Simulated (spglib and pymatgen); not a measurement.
Film: La(ZnP)3, P6₃/mmc (No. 194), a = b = 4.0490 Å, c = 20.1838 Å, α = β = 90.00°, γ = 120.00°.

Substrate: SrTiO3, Pm-3m (No. 221), a = b = c = 3.9127 Å, α = β = γ = 90.00°; face (111).

How well do low-index faces of La(ZnP)3 match SrTiO3 (111)? Give a small common cell within about 3 % in length and 1 % in angle.

One answer among several that fit: lattice matching after Zur and McGill, cells up to 250 Å², about 3 % in length and 1 % in angle, strain as put on the film; geometry alone, chemistry at the interface ignored.

| film face | film meshes | substrate meshes | area (Å²) | side 1 (Å) | side 2 (Å) | angle (°) | strain 1 (%) | strain 2 (%) |
|---|---|---|---|---|---|---|---|---|
| (001) | 13 | 7 | 185.6 | 14.64 | 14.64 | 60.0 | +0.3 | +0.3 |
| (100) | none | – | – | – | – | – | – | – |
| (110) | none | – | – | – | – | – | – | – |
| (101) | none | – | – | – | – | – | – | – |

SrTiO3: Structure: Materials Project mp-5229, relaxed with DFT.

Coordinates from mp-1211229 of the Materials Project (computed, not measured). Analysis: spglib and pymatgen, 0.01 Å.
